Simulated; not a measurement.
System: C2H2, net charge 0, singlet state. SMILES: [C][CH2]
Structure (B3LYP-D3(BJ)/def2-TZVP minimum search):
```
C
C 1 1.2908
H 1 1.0874 2 120.46
H 1 1.0874 3 119.08 2 180.00
```
Charge 0, spin multiplicity 1.

Property: vertical electron affinity (to the doublet state of charge -1; a negative value means that the extra electron is unbound and the number depends on the basis; each state is the SCF solution reached for its spin; for the singlet the Hartree-Fock reference is unstable and T1 is 0.017), in eV. Cores are frozen in the correlated levels unless marked. UHF or UKS for open shells. Spin-orbit coupling is left out. No relativistic terms. Anions need diffuse functions: aug- sets have them; def2-D sets add few. Basis-set limits of correlation are two-point, X^-3; Hartree-Fock from the larger set.

CCSD(T)/CBS(def2-TZVPPD,def2-QZVPPD) gives 0.33 eV.

### Question
Another calculation gave 0.40 eV. Which level was it?
A. r2SCAN/def2-TZVPD
B. wB97X/def2-TZVPD
C. wB97M-V/def2-TZVPD

### Answer
B, wB97X/def2-TZVPD. The others give 0.25 (wB97M-V), 0.58 (r2SCAN) eV.
